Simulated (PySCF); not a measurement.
Gas-phase reaction: GeH₄ + C₄H₈ (cyclic) ⇌ Ge(CH₃)₄

Method: PySCF energies (xtb for GFN2) plus ideal-gas RRHO corrections (1 bar). † marks an energy on the PBE0/def2-TZVP geometry and frequencies; other levels use their own. CCSD(T) freezes the core. 6-31G* has spherical d functions here. All species are closed-shell singlets. B3LYP is the form with VWN-RPA correlation. Ge: all electrons, no relativistic terms. CCSD(T) isn't extrapolated to the basis-set limit.

```tsv
level	ΔH°(298 K), kJ
B3LYP/6-31G*	-180
CCSD(T)/def2-SVP†	?
GFN2-xTB	-12
HF/6-31G*	?
PBE/def2-SVP	-180
PBE0/def2-SVP†	?
```

Q: Complete the blanks.

A: 
- CCSD(T)/def2-SVP†, ΔH°(298 K), kJ: -175
- HF/6-31G*, ΔH°(298 K), kJ: -170
- PBE0/def2-SVP†, ΔH°(298 K), kJ: -186
